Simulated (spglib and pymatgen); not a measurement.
The cell below is in an arbitrary setting: basis, origin, orientation and order of atoms are not standard.

```cif
data_Co2Fe2Nd2Si4
_chemical_formula_sum 'Co2 Fe2 Nd2 Si4'
_space_group_name_H-M_alt 'P 1'
_space_group_IT_number 1
_cell_length_a 5.63626
_cell_length_b 5.65698
_cell_length_c 5.65698
_cell_angle_alpha 59.758
_cell_angle_beta 90.000
_cell_angle_gamma 90.000
loop_
_space_group_symop_operation_xyz
  'x, y, z'
loop_
_atom_site_label
_atom_site_type_symbol
_atom_site_fract_x
_atom_site_fract_y
_atom_site_fract_z
_atom_site_occupancy
Co1 Co 0.47741 0.26424 0.22880 1
Co2 Co 0.97741 0.76424 0.72880 1
Fe1 Fe 0.97741 0.26424 0.22880 1
Fe2 Fe 0.47741 0.76424 0.72880 1
Nd1 Nd 0.22741 0.76424 0.22880 1
Nd2 Nd 0.72741 0.26424 0.72880 1
Si1 Si 0.72741 0.62783 0.09239 1
Si2 Si 0.72741 0.90065 0.36521 1
Si3 Si 0.22741 0.40065 0.86521 1
Si4 Si 0.22741 0.12783 0.59239 1
```

Problem. Reduce this cell to its standard setting and name the space group.

Solution. Tetragonal, point group -42m, Pearson symbol tI10; the primitive cell holds 5 atoms. Sites, in one of the equivalent choices of origin:

Space group I-4m2 (No. 119); a = 3.985 Å, b = 3.985 Å, c = 9.810 Å, α = 90.00°, β = 90.00°, γ = 90.00°

| atom | site | symmetry | x | y | z |
|---|---|---|---|---|---|
| Nd | 2a | -4m2 | 0.0000 | 0.0000 | 0.0000 |
| Fe | 2c | -4m2 | 0.0000 | 0.5000 | 0.2500 |
| Co | 2d | -4m2 | 0.5000 | 0.0000 | 0.2500 |
| Si | 4e | 2mm. | 0.0000 | 0.0000 | 0.3636 |

Coordinates from mp-1220157 of the Materials Project (computed, not measured). By spglib and pymatgen, symprec 0.01 Å.
